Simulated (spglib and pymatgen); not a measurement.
```yaml
crystal:
  lattice:
    - [0.00000, 4.96401, 4.96401]
    - [4.96401, 0.00000, 4.96401]
    - [4.96401, 4.96401, 0.00000]
  atoms:
    - { symbol: Tl, position: [0.12500, 0.12500, 0.12500] }
    - { symbol: Tl, position: [0.62500, 0.12500, 0.12500] }
    - { symbol: Tl, position: [0.12500, 0.12500, 0.62500] }
    - { symbol: Tl, position: [0.12500, 0.62500, 0.12500] }
    - { symbol: Ge, position: [0.62500, 0.12500, 0.62500] }
    - { symbol: Ge, position: [0.62500, 0.62500, 0.62500] }
    - { symbol: Ge, position: [0.12500, 0.62500, 0.62500] }
    - { symbol: Ge, position: [0.62500, 0.62500, 0.12500] }
    - { symbol: O, position: [0.25000, 0.25000, 0.25000] }
    - { symbol: O, position: [0.00000, 0.00000, 0.00000] }
    - { symbol: O, position: [0.69923, 0.30077, 0.30077] }
    - { symbol: O, position: [0.55077, 0.94923, 0.55077] }
    - { symbol: O, position: [0.30077, 0.69923, 0.69923] }
    - { symbol: O, position: [0.94923, 0.55077, 0.94923] }
    - { symbol: O, position: [0.30077, 0.69923, 0.30077] }
    - { symbol: O, position: [0.55077, 0.55077, 0.94923] }
    - { symbol: O, position: [0.69923, 0.30077, 0.69923] }
    - { symbol: O, position: [0.94923, 0.94923, 0.55077] }
    - { symbol: O, position: [0.30077, 0.30077, 0.69923] }
    - { symbol: O, position: [0.94923, 0.55077, 0.55077] }
    - { symbol: O, position: [0.69923, 0.69923, 0.30077] }
    - { symbol: O, position: [0.55077, 0.94923, 0.94923] }
```

Problem. Give the reciprocal lattice vectors (with 2π) and the volume of the Brillouin zone.

Solution. rows in 1/Å:
```
-0.6329   0.6329   0.6329
 0.6329  -0.6329   0.6329
 0.6329   0.6329  -0.6329
```

Zone volume 1.014 Å⁻³.

Problem. Reduce the Γ-centred 4×4×4 Monkhorst–Pack mesh by symmetry and time reversal: how many points are left?

Solution. 8 of 64.

The structure is the DFT-relaxed one (GGA, GGA+U or r2SCAN) of Materials Project entry mp-755159. By spglib and pymatgen, symprec 0.01 Å.
